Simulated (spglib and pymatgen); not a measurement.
Space group Pbam (No. 55); a = 7.9293 Å, b = 17.8839 Å, c = 3.5522 Å, α = 90.00°, β = 90.00°, γ = 90.00°

| atom | site | symmetry | x | y | z |
|---|---|---|---|---|---|
| Er | 2a | ..2/m | 0.0000 | 0.0000 | 0.0000 |
| Er | 4g | ..m | 0.2570 | 0.2189 | 0.0000 |
| Er | 4g | ..m | 0.1228 | 0.4114 | 0.0000 |
| In | 4h | ..m | 0.2994 | 0.0671 | 0.5000 |
| In | 4h | ..m | 0.4328 | 0.3467 | 0.5000 |
| Ni | 4h | ..m | 0.0412 | 0.3032 | 0.5000 |

Question: How many optical modes are there at Γ, of which symmetry, and which show in IR and Raman spectra?

Answer: Point group mmm, 22 atoms in the primitive cell, 66 modes. Γ = 10Ag + 10B1g + 5B2g + 5B3g + 6Au + 6B1u + 12B2u + 12B3u. Acoustic: B1u + B2u + B3u. IR active: 5B1u + 11B2u + 11B3u. Raman active: 10Ag + 10B1g + 5B2g + 5B3g. Silent: 6Au. (Labels as in phonopy's character tables, standard setting.)

The structure is the DFT-relaxed one (GGA, GGA+U or r2SCAN) of Materials Project entry mp-1192568. Worked out with spglib and pymatgen to 0.01 Å.
